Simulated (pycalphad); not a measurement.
Effect of Zn content in Cu-Zn

CALPHAD calculation (pycalphad, COST 507 light-alloy database (1999)), 1 atm. No gas phase is included, though pure Zn would boil below 1344 K. These are 1990s assessments: newer ones move some temperatures and phases. Phase fractions are per mole of atoms. Kinetics are ignored, which matters at the lower temperatures.

### Question
One of these alloys has its liquidus at 1329 K, its solidus at 1319 K, and holds FCC_A1 1.00 at 350 K. Which?
A. Cu-11.84Zn (wt.%)
B. Cu-31.41Zn (wt.%)
C. Cu-23.61Zn (wt.%)
D. Cu-3.957Zn (wt.%)
E. Cu-7.905Zn (wt.%)

### Answer
E, Cu-7.905Zn (wt.%). The others: Cu-3.957Zn (wt.%), liquidus 1344, solidus 1339; Cu-11.84Zn (wt.%), liquidus 1313, solidus 1298; Cu-23.61Zn (wt.%), liquidus 1257, solidus 1231; Cu-31.41Zn (wt.%), liquidus 1214, solidus 1182

FCC_A1 is fcc.
